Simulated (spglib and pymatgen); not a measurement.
```cif
data_Ba4O12Pr2Ta2
_chemical_formula_sum 'Ba4 Pr2 Ta2 O12'
_space_group_name_H-M_alt 'C2/m'
_space_group_IT_number 12
_space_group_name_Hall '-C 2y'
_cell_length_a 10.54624
_cell_length_b 6.09373
_cell_length_c 6.15707
_cell_angle_alpha 90.000
_cell_angle_beta 125.311
_cell_angle_gamma 90.000
loop_
_atom_site_label
_atom_site_type_symbol
_atom_site_symmetry_multiplicity
_atom_site_Wyckoff_symbol
_atom_site_fract_x
_atom_site_fract_y
_atom_site_fract_z
_atom_site_occupancy
Ba1 Ba 4 i 0.24827 0.00000 0.74360 1
Pr1 Pr 2 a 0.00000 0.00000 0.00000 1
Ta1 Ta 2 d 0.00000 0.50000 0.50000 1
O1 O 8 j 0.03376 0.26857 0.30683 1
O2 O 4 i 0.27183 0.00000 0.20878 1
```

Decompose the zone-centre vibrations into irreducible representations and say which are IR or Raman active.

Point group 2/m, 10 atoms in the primitive cell, 30 modes. Γ = 7Ag + 5Bg + 7Au + 11Bu. Acoustic: Au + 2Bu. IR active: 6Au + 9Bu. Raman active: 7Ag + 5Bg. Silent: none. (Labels as in phonopy's character tables, standard setting.)

Which tensor components does the point group allow?


| Item | Result |
|---|---|
| Point group | 2/m |
| Centre of inversion | yes |
| Chiral (Sohncke) group | no |
| Spontaneous polarisation | forbidden |
| Dielectric tensor | 4 independent; non-zero ε11, ε22, ε33, ε13 |
| Piezoelectric tensor | all zero |
| Elastic tensor | 13 independent; non-zero C11, C12, C13, C15, C22, C23, C25, C33, C35, C44, C46, C55, C66 |

(Cartesian frame: b along y, a along x; Voigt indices.)

Structure: Materials Project mp-1205686, relaxed with DFT. Analysis: spglib and pymatgen, 0.01 Å.
